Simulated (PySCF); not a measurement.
dichlorodifluoromethane (CCl₂F₂), SMILES ClC(Cl)(F)F.

Coordinates come from a B3LYP-D3(BJ)/def2-SVP optimisation.

The numbers are results of PySCF with B3LYP-D3(BJ)/def2-SVP, not measurements.

Frequencies are harmonic and unscaled.

Computed harmonic wavenumbers and intensities:
```tsv
mode	ν (cm⁻¹)	IR (km/mol)	Raman (Å⁴/amu)	depolarisation	moving atoms (share of kinetic energy)
1	259	0.0	3.6	0.64	Cl 72 %, F 24 %
2	321	0.0	1.6	0.75	F 78 %, Cl 22 %
3	430	0.4	3.9	0.75	Cl 57 %, F 43 %
4	437	1.0	2.0	0.75	F 67 %, Cl 16 %, C 16 %
5	451	0.5	7.6	0.20	Cl 58 %, F 42 %
6	672	15.9	4.9	0.00	F 70 %, C 19 %, Cl 11 %
7	895	406.4	1.7	0.75	C 89 %
8	1137	328.6	0.9	0.56	C 68 %, F 32 %
9	1216	251.5	0.2	0.75	C 73 %, F 27 %
```
